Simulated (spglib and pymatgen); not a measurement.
Space group P2/m (No. 10); a = 4.889 Å, b = 2.848 Å, c = 7.051 Å, α = γ = 90.00°, β = 104.05°

| atom | site | symmetry | x | y | z |
|---|---|---|---|---|---|
| Nb | 2m | m | 0.2555 | 0.0000 | 0.6652 |
| Nb | 1a | 2/m | 0.0000 | 0.0000 | 0.0000 |
| Rh | 1e | 2/m | 0.5000 | 0.5000 | 0.0000 |
| Rh | 2n | m | 0.2563 | 0.5000 | 0.3325 |

Task: Decompose the zone-centre vibrations into irreducible representations and say which are IR or Raman active.

Result: Point group 2/m, 6 atoms in the primitive cell, 18 modes. Γ = 4Ag + 2Bg + 4Au + 8Bu. Acoustic: Au + 2Bu. IR active: 3Au + 6Bu. Raman active: 4Ag + 2Bg. Silent: none. (Labels as in phonopy's character tables, standard setting.)

Coordinates from mp-567345 of the Materials Project (computed, not measured). (spglib and pymatgen; tolerance 0.01 Å.)
